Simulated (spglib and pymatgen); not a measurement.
Space group P-62m (No. 189); a = 8.4903 Å, b = 8.4903 Å, c = 4.0572 Å, α = 90.00°, β = 90.00°, γ = 120.00°

| atom | site | symmetry | x | y | z |
|---|---|---|---|---|---|
| Yb | 3g | m2m | 0.6194 | 0.6194 | 0.5000 |
| Mg | 2c | -6.. | 0.3333 | 0.6667 | 0.0000 |
| Mg | 1b | -62m | 0.0000 | 0.0000 | 0.5000 |
| Pb | 3f | m2m | 0.2869 | 0.2869 | 0.0000 |

Question: Describe the stacking of atomic layers parallel to (001) and the surface mesh of an ideal cut.

Answer: Surface mesh 8.490 Å × 8.490 Å, angle 120.0°, area 62.43 Å². The stacking repeats (up to a lateral shift) every 4.057 Å. Layers (atoms within 0.1 Å grouped), per mesh:

| layer | height (Å) | atoms | gap to next (Å) |
|---|---|---|---|
| 1 | 0.00 | Mg2 Pb3 | 2.03 |
| 2 | 2.03 | Mg Yb3 | 2.03 |

The structure is the DFT-relaxed one (GGA, GGA+U or r2SCAN) of Materials Project entry mp-1079319. Worked out with spglib and pymatgen to 0.01 Å.
